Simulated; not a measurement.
Input for the program: R-B3LYP-D3(BJ)/def2-TZVP on C4H8 (SMILES C=CCC).

Input for the program:
```yaml
crystal:
  periodic: [false, false, false]
  atoms:
    - {symbol: C, position_ang: [1.98192405, -0.10870733, -0.02728501]}
    - {symbol: C, position_ang: [0.78278629, 0.04858438, -0.55413192]}
    - {symbol: C, position_ang: [-0.40155489, 0.60034367, 0.17366357]}
    - {symbol: C, position_ang: [-1.56175603, -0.39442737, 0.17582674]}
    - {symbol: H, position_ang: [2.19219985, 0.16840607, 0.99325108]}
    - {symbol: H, position_ang: [2.80660945, -0.51424397, -0.58864883]}
    - {symbol: H, position_ang: [0.59674313, -0.23949798, -1.58132477]}
    - {symbol: H, position_ang: [-0.12360737, 0.84683892, 1.20011587]}
    - {symbol: H, position_ang: [-0.72524349, 1.52135906, -0.32080674]}
    - {symbol: H, position_ang: [-2.42007372, 0.02217792, 0.69819334]}
    - {symbol: H, position_ang: [-1.86042479, -0.63474647, -0.84235523]}
    - {symbol: H, position_ang: [-1.26760248, -1.31608689, 0.67350190]}
basis:
  gaussian:
    orbitals: def2-TZVP
hamiltonian:
  xc: b3lyp
  dispersion: d3bj
relax: {f_tol: 0.003, max_steps: 120}
scf: {lower_state_search: off}
```

Output:

```
WARN dft: RAYON_NUM_THREADS=2 ignored (pool sized by the plan → 2); use --threads N
Functional definition: B3LYP
these checks for a lower state are left out or cut short: stability, starts, cluster_reference, orbital_swaps, neighbouring_geometries, increment
integrals: 0.07 GiB planned
1072 factors; their error is unknown
mean field: 0.74 GiB planned
mean field evaluation 1: about -4268.3642 eV, gradient 6.9e1 eV
mean field evaluation 2: about -4261.5036 eV, gradient 8.5e1 eV
mean field evaluation 4: about -4279.8346 eV, gradient 7.7e0 eV
mean field evaluation 8: about -4279.9721 eV, gradient 6.5e-2 eV
mean field evaluation 16: about -4279.9441 eV, gradient 7.2e-3 eV
mean field -4279.94407746 eV, -157.2850437964 hartree, gradient 1.8e-6 eV, S^2 0.000000; 0 other end points of the search recorded, 0 dependent functions left out
the calculation of the forces begins
reference -4279.94435354 eV, -157.2850539423 hartree; 16, 16 occupied and 156, 156 virtual orbitals, 1072 factors
relax step   1: F+E_penalty+E_count = -4280.29292441 eV  Δ(F+E_penalty+E_count) = +0.000e0 eV  max|allowed force component| = 3.037e-1 eV/Å  Δτ_max = 0.0000 Å  (18 SCF iters, accepted)
these checks for a lower state are left out or cut short: stability, starts, cluster_reference, orbital_swaps, neighbouring_geometries, increment
integrals: 0.07 GiB planned
1072 factors; their error is unknown
mean field: 0.74 GiB planned
mean field -4279.95552731 eV, -157.2854645705 hartree, gradient 3.2e-6 eV, S^2 0.000000; 0 other end points of the search recorded, 0 dependent functions left out
the calculation of the forces begins
reference -4279.95580451 eV, -157.2854747573 hartree; 16, 16 occupied and 156, 156 virtual orbitals, 1072 factors
relax step   2: F+E_penalty+E_count = -4280.30237001 eV  Δ(F+E_penalty+E_count) = -9.446e-3 eV  max|allowed force component| = 1.626e-1 eV/Å  Δτ_max = 0.0264 Å  (20 SCF iters, accepted)
these checks for a lower state are left out or cut short: stability, starts, cluster_reference, orbital_swaps, neighbouring_geometries, increment
integrals: 0.07 GiB planned
1072 factors; their error is unknown
mean field: 0.73 GiB planned
mean field evaluation 32: about -4279.9563 eV, gradient 5.5e-1 eV
mean field -4279.95677067 eV, -157.2855102633 hartree, gradient 1.4e-6 eV, S^2 0.000000; 0 other end points of the search recorded, 0 dependent functions left out
the calculation of the forces begins
reference -4279.95704863 eV, -157.2855204781 hartree; 16, 16 occupied and 156, 156 virtual orbitals, 1072 factors
relax step   3: F+E_penalty+E_count = -4280.30301635 eV  Δ(F+E_penalty+E_count) = -6.463e-4 eV  max|allowed force component| = 5.887e-2 eV/Å  Δτ_max = 0.0300 Å  (21 SCF iters, accepted)
these checks for a lower state are left out or cut short: stability, starts, cluster_reference, orbital_swaps, neighbouring_geometries, increment
integrals: 0.07 GiB planned
1072 factors; their error is unknown
mean field: 0.74 GiB planned
mean field -4279.95731213 eV, -157.2855301617 hartree, gradient 3.2e-6 eV, S^2 0.000000; 0 other end points of the search recorded, 0 dependent functions left out
the calculation of the forces begins
reference -4279.95758992 eV, -157.2855403703 hartree; 16, 16 occupied and 156, 156 virtual orbitals, 1072 factors
relax step   4: F+E_penalty+E_count = -4280.30373647 eV  Δ(F+E_penalty+E_count) = -7.201e-4 eV  max|allowed force component| = 2.895e-2 eV/Å  Δτ_max = 0.0147 Å  (21 SCF iters, accepted)
these checks for a lower state are left out or cut short: stability, starts, cluster_reference, orbital_swaps, neighbouring_geometries, increment
integrals: 0.07 GiB planned
1072 factors; their error is unknown
mean field: 0.73 GiB planned
mean field -4279.95723717 eV, -157.2855274070 hartree, gradient 1.4e-6 eV, S^2 0.000000; 0 other end points of the search recorded, 0 dependent functions left out
the calculation of the forces begins
reference -4279.95751497 eV, -157.2855376157 hartree; 16, 16 occupied and 156, 156 virtual orbitals, 1072 factors
relax step   5: F+E_penalty+E_count = -4280.30389031 eV  Δ(F+E_penalty+E_count) = -1.538e-4 eV  max|allowed force component| = 1.844e-2 eV/Å  Δτ_max = 0.0151 Å  (21 SCF iters, accepted)
these checks for a lower state are left out or cut short: stability, starts, cluster_reference, orbital_swaps, neighbouring_geometries, increment
integrals: 0.07 GiB planned
1072 factors; their error is unknown
mean field: 0.74 GiB planned
mean field -4279.95730067 eV, -157.2855297405 hartree, gradient 1.4e-6 eV, S^2 0.000000; 0 other end points of the search recorded, 0 dependent functions left out
the calculation of the forces begins
reference -4279.95757849 eV, -157.2855399500 hartree; 16, 16 occupied and 156, 156 virtual orbitals, 1072 factors
relax step   6: F+E_penalty+E_count = -4280.30392943 eV  Δ(F+E_penalty+E_count) = -3.912e-5 eV  max|allowed force component| = 8.343e-3 eV/Å  Δτ_max = 0.0024 Å  (22 SCF iters, accepted)
these checks for a lower state are left out or cut short: stability, starts, cluster_reference, orbital_swaps, neighbouring_geometries, increment
integrals: 0.07 GiB planned
1072 factors; their error is unknown
mean field: 0.74 GiB planned
mean field evaluation 64: about -4279.9573 eV, gradient 1.4e-6 eV
mean field -4279.95731169 eV, -157.2855301453 hartree, gradient 1.4e-6 eV, S^2 0.000000; 0 other end points of the search recorded, 0 dependent functions left out
the calculation of the forces begins
reference -4279.95758952 eV, -157.2855403554 hartree; 16, 16 occupied and 156, 156 virtual orbitals, 1072 factors
relax step   7: F+E_penalty+E_count = -4280.30393997 eV  Δ(F+E_penalty+E_count) = -1.054e-5 eV  max|allowed force component| = 8.662e-3 eV/Å  Δτ_max = 0.0027 Å  (22 SCF iters, accepted)
these checks for a lower state are left out or cut short: stability, starts, cluster_reference, orbital_swaps, neighbouring_geometries, increment
integrals: 0.07 GiB planned
1072 factors; their error is unknown
mean field: 0.74 GiB planned
mean field -4279.95730927 eV, -157.2855300565 hartree, gradient 1.4e-6 eV, S^2 0.000000; 0 other end points of the search recorded, 0 dependent functions left out
the calculation of the forces begins
reference -4279.95758712 eV, -157.2855402673 hartree; 16, 16 occupied and 156, 156 virtual orbitals, 1072 factors
relax step   8: F+E_penalty+E_count = -4280.30394564 eV  Δ(F+E_penalty+E_count) = -5.671e-6 eV  max|allowed force component| = 4.780e-3 eV/Å  Δτ_max = 0.0029 Å  (22 SCF iters, accepted)
these checks for a lower state are left out or cut short: stability, starts, cluster_reference, orbital_swaps, neighbouring_geometries, increment
integrals: 0.07 GiB planned
1072 factors; their error is unknown
mean field: 0.74 GiB planned
mean field -4279.95730385 eV, -157.2855298574 hartree, gradient 1.4e-6 eV, S^2 0.000000; 0 other end points of the search recorded, 0 dependent functions left out
the calculation of the forces begins
reference -4279.95758171 eV, -157.2855400685 hartree; 16, 16 occupied and 156, 156 virtual orbitals, 1072 factors
relax step   9: F+E_penalty+E_count = -4280.30394735 eV  Δ(F+E_penalty+E_count) = -1.707e-6 eV  max|allowed force component| = 1.266e-3 eV/Å  Δτ_max = 0.0015 Å  (22 SCF iters, accepted)
Total energy: -4280.30422521 eV, -157.2982789819 hartree
Atom 0 at     1.993243    -0.116767    -0.026732 Å, force    -0.000850    -0.000143    -0.000949 eV/Å
Atom 1 at     0.792394     0.067177    -0.559983 Å, force     0.000425     0.000698     0.000847 eV/Å
Atom 2 at    -0.405258     0.599031     0.165071 Å, force     0.000575     0.000108    -0.000889 eV/Å
Atom 3 at    -1.568987    -0.397614     0.186089 Å, force     0.001266    -0.000089     0.000160 eV/Å
Atom 4 at     2.195052     0.128065     1.010373 Å, force    -0.000474     0.000045     0.000267 eV/Å
Atom 5 at     2.817892    -0.514924    -0.603944 Å, force     0.000890    -0.000138     0.000028 eV/Å
Atom 6 at     0.633699    -0.196003    -1.603732 Å, force    -0.000413    -0.000349    -0.000035 eV/Å
Atom 7 at    -0.124423     0.867928     1.186573 Å, force    -0.000144    -0.000483     0.000498 eV/Å
Atom 8 at    -0.739356     1.521621    -0.322832 Å, force    -0.000295     0.000062     0.000039 eV/Å
Atom 9 at    -2.439089     0.026021     0.690698 Å, force    -0.000564     0.000192     0.000053 eV/Å
Atom 10 at    -1.870067    -0.670438    -0.827862 Å, force    -0.000312    -0.000027    -0.000250 eV/Å
Atom 11 at    -1.285102    -1.314097     0.706281 Å, force    -0.000104     0.000124     0.000233 eV/Å
Dipole moment:    -0.081484     0.021146     0.000459 e Å
Checks for a lower state left out: stability, starts, cluster_reference, orbital_swaps, neighbouring_geometries, increment
```

Self-consistency was reached.

Cost: about 29 core-seconds (a rough figure).
